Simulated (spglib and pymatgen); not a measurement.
## YbCeS$_{3}$ in Cmcm

Space group Cmcm (No. 63); a = 3.8681 Å, b = 13.2013 Å, c = 9.2413 Å, α = 90.00°, β = 90.00°, γ = 90.00°

```
atom  site  symmetry       x       y       z
----  ----  --------  ------  ------  ------
Yb      4a     2/m..  0.0000  0.0000  0.0000
Ce      4c       m2m  0.0000  0.2496  0.7500
S       8f       m..  0.0000  0.3502  0.0715
S       4c       m2m  0.0000  0.1062  0.2500
```

All S atoms are moved by 0.15 Å along [111], the rest is kept.

Problem. Give the symmetry of the changed crystal and its independent sites.

Solution. Triclinic, point group 1 (order 1, from 8), Pearson symbol aP10. (No energy is implied.) Sites in one of the equivalent settings:

Space group P1 (No. 1); a = 3.868 Å, b = 6.878 Å, c = 9.241 Å, α = 90.00°, β = 90.00°, γ = 106.33°

```tsv
atom	site	symmetry	x	y	z
Yb	1a	1	0.0000	0.0000	0.0000
Yb	1a	1	0.0000	0.0000	0.5000
Ce	1a	1	0.7504	0.5009	0.2500
Ce	1a	1	0.2496	0.4991	0.7500
S	1a	1	0.6498	0.2816	0.9194
S	1a	1	0.3502	0.6822	0.0625
S	1a	1	0.3502	0.6822	0.4194
S	1a	1	0.6498	0.2816	0.5625
S	1a	1	0.1062	0.1944	0.2409
S	1a	1	0.8938	0.7694	0.7409
```

Structure: Materials Project mp-1079021, relaxed with DFT. By spglib and pymatgen, symprec 0.01 Å.
